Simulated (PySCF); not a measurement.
Gas-phase reaction: 3 SeF6 + N2 ⇌ 3 SeF4 + 2 NF3

Computed with PySCF and rigid-rotor harmonic-oscillator thermochemistry at 1 bar. † marks an energy on the PBE0/def2-TZVP geometry and frequencies; other levels use their own. 6-31G* has spherical d functions here. All species are closed-shell singlets. Se: all electrons, no relativistic terms.

ωB97M-V/def2-TZVP† gives ΔH°(298 K) = 802 kJ.

What do HF/6-31G*, LDA/def2-TZVP†, PBE0/def2-QZVP† give?

HF/6-31G*: 816 kJ; LDA/def2-TZVP†: 691 kJ; PBE0/def2-QZVP†: 754 kJ. For scale, ΔH°(298 K) is 802 kJ at this level, 809 kJ at ωB97X-V/def2-TZVP†, and runs from 341 to 998 kJ over the 19 levels computed.
